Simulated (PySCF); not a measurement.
Gas-phase reaction: CH3NH2 + C2H2 (acetylene) → NH3 + C3H4 (propyne)

Energies from PySCF (xtb for GFN2), thermal terms from the rigid-rotor harmonic-oscillator model, ideal gas at 1 bar. † marks an energy on the PBE0/def2-TZVP geometry and frequencies; other levels use their own. MP2 freezes the core. All species are closed-shell singlets. MP2 isn't extrapolated to the basis-set limit.

HF/def2-TZVP† gives ΔH°(298 K) = -61 kJ.

**Question.** What do MP2/def2-SVP†, GFN2-xTB, PBE/def2-SVP give?

**Answer.** MP2/def2-SVP†: -65 kJ; GFN2-xTB: -41 kJ; PBE/def2-SVP: -65 kJ. For scale, ΔH°(298 K) is -61 kJ at this level, -66 kJ at ωB97M-V/def2-TZVP†, and runs from -75 to -41 kJ over the 20 levels computed.
